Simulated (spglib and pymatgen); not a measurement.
Space group C2/c (No. 15); a = 10.8325 Å, b = 9.8466 Å, c = 5.9923 Å, α = γ = 90.00°, β = 104.04°

```csv
atom,site,symmetry,x,y,z
K,8f,1,0.1547,0.0890,0.4739
K,4e,2,0.0000,0.4052,0.2500
Li,4e,2,0.0000,0.7318,0.2500
Ir,4c,-1,0.2500,0.2500,0.0000
O,8f,1,0.3421,0.1384,0.2537
O,8f,1,0.0891,0.1760,0.0301
```

Q: Which reflections appear in the electron diffraction pattern down [210]?

A: one of each Friedel pair, out to 0.72 1/Å (kinematic intensities, thin crystal, no double diffraction; above 0.5 % of the strongest):

```csv
hkl,g (1/Å),d (Å),I (%)
002,0.344,2.907,61
2 -4 0,0.449,2.229,23
2 -4 -1,0.464,2.157,9.7
2 -4 1,0.497,2.013,40
2 -4 -2,0.537,1.864,9.4
2 -4 2,0.593,1.687,13
2 -4 -3,0.648,1.543,11
004,0.688,1.453,100
2 -4 3,0.718,1.393,6.4
```

The structure is the DFT-relaxed one (GGA, GGA+U or r2SCAN) of Materials Project entry mp-561288. Worked out with spglib and pymatgen to 0.01 Å.
